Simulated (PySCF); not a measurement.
Gas-phase reaction: 3 CH2CHF + 3 CH3 → 3 CH2F + 2 C3H6 (propylene)

Energies from PySCF, thermal terms from the rigid-rotor harmonic-oscillator model, ideal gas at 1 bar. † marks an energy on the PBE0/def2-TZVP geometry and frequencies; other levels use their own. Open shells (unrestricted): CH3 (multiplicity 2), CH2F (multiplicity 2); the rest are closed-shell singlets. B3LYP is the form with VWN-RPA correlation. CH2F: computed as isolated molecules; such fragments, hydroxides, amides, oligomers or adducts are transient or little studied in the gas.

PBE0/def2-TZVP gives ΔH°(298 K) = -80 kJ.

**Question.** What do B3LYP/def2-TZVP†, PBE0/def2-SVP†, BLYP/def2-TZVP† give?

**Answer.** B3LYP/def2-TZVP†: -55 kJ; PBE0/def2-SVP†: -92 kJ; BLYP/def2-TZVP†: -44 kJ. For scale, ΔH°(298 K) is -80 kJ at this level, -68 kJ at ωB97M-V/def2-TZVP†, and runs from -161 to -36 kJ over the 20 levels computed († marks an energy on the PBE0/def2-TZVP geometry).
